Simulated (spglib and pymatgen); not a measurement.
**TmMg₂ structure problem**

```cif
data_Mg8Tm4
_chemical_formula_sum 'Tm4 Mg8'
_space_group_name_H-M_alt 'P63/mmc'
_space_group_IT_number 194
_space_group_name_Hall '-P 6c 2c'
_cell_length_a 5.96441
_cell_length_b 5.96441
_cell_length_c 9.73499
_cell_angle_alpha 90.000
_cell_angle_beta 90.000
_cell_angle_gamma 120.000
loop_
_atom_site_label
_atom_site_type_symbol
_atom_site_symmetry_multiplicity
_atom_site_Wyckoff_symbol
_atom_site_fract_x
_atom_site_fract_y
_atom_site_fract_z
_atom_site_occupancy
Tm1 Tm 4 f 0.66667 0.33333 0.06414 1
Mg1 Mg 6 h 0.17160 0.34319 0.25000 1
Mg2 Mg 2 a 0.00000 0.00000 0.00000 1
```

Compute the powder pattern for Cu Kα radiation (λ = 1.54184 Å).

Simulated powder pattern, Cu Kα, λ = 1.54184 Å (kinematic, ideal powder, no thermal factors, no anomalous dispersion; the 30 strongest lines at most, above 1 %, up to 2θ = 90°):

```json
[
 {"2θ (°)": "17.17", "d (Å)": "5.165", "I/Imax (%)": "44", "hkl": "(1 0 -1 0)"},
 {"2θ (°)": "18.23", "d (Å)": "4.867", "I/Imax (%)": "24", "hkl": "(0002)"},
 {"2θ (°)": "19.45", "d (Å)": "4.563", "I/Imax (%)": "31", "hkl": "(1 0 -1 1)"},
 {"2θ (°)": "25.14", "d (Å)": "3.542", "I/Imax (%)": "22", "hkl": "(1 0 -1 2)"},
 {"2θ (°)": "29.96", "d (Å)": "2.982", "I/Imax (%)": "80", "hkl": "(1 1 -2 0)"},
 {"2θ (°)": "32.59", "d (Å)": "2.748", "I/Imax (%)": "100", "hkl": "(1 0 -1 3)"},
 {"2θ (°)": "34.73", "d (Å)": "2.583", "I/Imax (%)": "16", "hkl": "(2 0 -2 0)"},
 {"2θ (°)": "35.30", "d (Å)": "2.543", "I/Imax (%)": "74", "hkl": "(1 1 -2 2)"},
 {"2θ (°)": "35.98", "d (Å)": "2.496", "I/Imax (%)": "28", "hkl": "(2 0 -2 1)"},
 {"2θ (°)": "44.85", "d (Å)": "2.021", "I/Imax (%)": "21", "hkl": "(2 0 -2 3)"},
 {"2θ (°)": "46.52", "d (Å)": "1.952", "I/Imax (%)": "6.9", "hkl": "(2 1 -3 0)"},
 {"2θ (°)": "47.50", "d (Å)": "1.914", "I/Imax (%)": "7.5", "hkl": "(2 1 -3 1)"},
 {"2θ (°)": "50.07", "d (Å)": "1.822", "I/Imax (%)": "20", "hkl": "(1 0 -1 5)"},
 {"2θ (°)": "50.36", "d (Å)": "1.812", "I/Imax (%)": "8.2", "hkl": "(2 1 -3 2)"},
 {"2θ (°)": "53.20", "d (Å)": "1.722", "I/Imax (%)": "17", "hkl": "(3 0 -3 0)"},
 {"2θ (°)": "54.88", "d (Å)": "1.673", "I/Imax (%)": "45", "hkl": "(2 1 -3 3)"},
 {"2θ (°)": "56.71", "d (Å)": "1.623", "I/Imax (%)": "19", "hkl": "(3 0 -3 2)"},
 {"2θ (°)": "59.45", "d (Å)": "1.555", "I/Imax (%)": "22", "hkl": "(2 0 -2 5)"},
 {"2θ (°)": "62.26", "d (Å)": "1.491", "I/Imax (%)": "17", "hkl": "(2 2 -4 0)"},
 {"2θ (°)": "65.47", "d (Å)": "1.426", "I/Imax (%)": "5.4", "hkl": "(2 2 -4 2)"},
 {"2θ (°)": "65.49", "d (Å)": "1.425", "I/Imax (%)": "6.6", "hkl": "(1 1 -2 6)"},
 {"2θ (°)": "68.00", "d (Å)": "1.379", "I/Imax (%)": "17", "hkl": "(2 1 -3 5)"},
 {"2θ (°)": "68.27", "d (Å)": "1.374", "I/Imax (%)": "4.7", "hkl": "(2 0 -2 6)"},
 {"2θ (°)": "72.06", "d (Å)": "1.311", "I/Imax (%)": "20", "hkl": "(3 1 -4 3)"},
 {"2θ (°)": "83.84", "d (Å)": "1.154", "I/Imax (%)": "9.5", "hkl": "(3 1 -4 5)"},
 {"2θ (°)": "86.31", "d (Å)": "1.127", "I/Imax (%)": "8.6", "hkl": "(4 1 -5 0)"},
 {"2θ (°)": "86.35", "d (Å)": "1.127", "I/Imax (%)": "8.5", "hkl": "(1 1 -2 8)"},
 {"2θ (°)": "87.67", "d (Å)": "1.113", "I/Imax (%)": "13", "hkl": "(3 2 -5 3)"},
 {"2θ (°)": "89.18", "d (Å)": "1.098", "I/Imax (%)": "11", "hkl": "(4 1 -5 2)"},
 {"2θ (°)": "89.21", "d (Å)": "1.098", "I/Imax (%)": "6.2", "hkl": "(2 2 -4 6)"}
]
```

Structure: Materials Project mp-2214, relaxed with DFT. Worked out with spglib and pymatgen to 0.01 Å.
